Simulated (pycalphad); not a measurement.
CALPHAD calculation (pycalphad, COST 507 light-alloy database (1999)), 1 atm. These are 1990s assessments: newer ones move some temperatures and phases.

**Question.** How does the equilibrium phase assembly of Sn-2.23Al (at.%) change on cooling from 377 °C to 27 °C?

**Answer.** 
```json
[
 {"T (°C)": "239.3", "phases above": "LIQUID", "phases below": "FCC_A1 + LIQUID"},
 {"T (°C)": "229.2", "phases above": "FCC_A1 + LIQUID", "phases below": "BCT_A5 + FCC_A1"}
]
```
Changes were sought between steps of 10 K, so a narrower field can be missed.

FCC_A1 is fcc; BCT_A5 is bct (Sn).
